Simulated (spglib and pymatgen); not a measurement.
```yaml
crystal:
  lattice:
    - [9.23166, 0.00000, 0.00000]
    - [0.00000, 7.06128, 0.00000]
    - [0.00000, 0.00000, 5.10199]
  atoms:
    - { symbol: Ba, position: [0.81352, 0.34496, 0.25413] }
    - { symbol: Ba, position: [0.18648, 0.65504, 0.75413] }
    - { symbol: Ba, position: [0.68648, 0.84496, 0.75413] }
    - { symbol: Ba, position: [0.31352, 0.15504, 0.25413] }
    - { symbol: Al, position: [0.45982, 0.65322, 0.22884] }
    - { symbol: Al, position: [0.54018, 0.34678, 0.72884] }
    - { symbol: Al, position: [0.04018, 0.15322, 0.72884] }
    - { symbol: Al, position: [0.95982, 0.84678, 0.22884] }
    - { symbol: H, position: [0.49311, 0.55073, 0.91054] }
    - { symbol: H, position: [0.50689, 0.44927, 0.41054] }
    - { symbol: H, position: [0.00689, 0.05073, 0.41054] }
    - { symbol: H, position: [0.99311, 0.94927, 0.91054] }
    - { symbol: H, position: [0.91741, 0.65824, 0.02525] }
    - { symbol: H, position: [0.08259, 0.34176, 0.52525] }
    - { symbol: H, position: [0.58259, 0.15824, 0.52525] }
    - { symbol: H, position: [0.41741, 0.84176, 0.02525] }
    - { symbol: H, position: [0.92264, 0.71342, 0.50029] }
    - { symbol: H, position: [0.07736, 0.28658, 0.00029] }
    - { symbol: H, position: [0.57736, 0.21342, 0.00029] }
    - { symbol: H, position: [0.42264, 0.78658, 0.50029] }
    - { symbol: H, position: [0.14044, 0.80551, 0.23354] }
    - { symbol: H, position: [0.85956, 0.19449, 0.73354] }
    - { symbol: H, position: [0.35956, 0.30551, 0.73354] }
    - { symbol: H, position: [0.64044, 0.69449, 0.23354] }
    - { symbol: H, position: [0.79505, 0.95476, 0.21441] }
    - { symbol: H, position: [0.20495, 0.04524, 0.71441] }
    - { symbol: H, position: [0.70495, 0.45476, 0.71441] }
    - { symbol: H, position: [0.29505, 0.54524, 0.21441] }
```

**Question.** Write the same structure as an XYZ file.

**Answer.** 
```xyz
28
Lattice="9.2317 0.0000 0.0000 0.0000 7.0613 0.0000 0.0000 0.0000 5.1020" Properties=species:S:1:pos:R:3 pbc="T T T"
Ba     7.5101     2.4359     1.2966
Ba     1.7215     4.6254     3.8476
Ba     6.3373     5.9665     3.8476
Ba     2.8943     1.0948     1.2966
Al     4.2449     4.6126     1.1675
Al     4.9868     2.4487     3.7185
Al     0.3709     1.0819     3.7185
Al     8.8607     5.9794     1.1675
H      4.5522     3.8889     4.6456
H      4.6794     3.1724     2.0946
H      0.0636     0.3582     2.0946
H      9.1681     6.7031     4.6456
H      8.4692     4.6480     0.1288
H      0.7624     2.4133     2.6798
H      5.3783     1.1174     2.6798
H      3.8534     5.9439     0.1288
H      8.5175     5.0377     2.5525
H      0.7142     2.0236     0.0015
H      5.3300     1.5070     0.0015
H      3.9017     5.5543     2.5525
H      1.2965     5.6879     1.1915
H      7.9352     1.3733     3.7425
H      3.3193     2.1573     3.7425
H      5.9123     4.9040     1.1915
H      7.3396     6.7418     1.0939
H      1.8920     0.3195     3.6449
H      6.5079     3.2112     3.6449
H      2.7238     3.8501     1.0939
```

The structure is the DFT-relaxed one (GGA, GGA+U or r2SCAN) of Materials Project entry mp-644097. By spglib and pymatgen, symprec 0.01 Å.
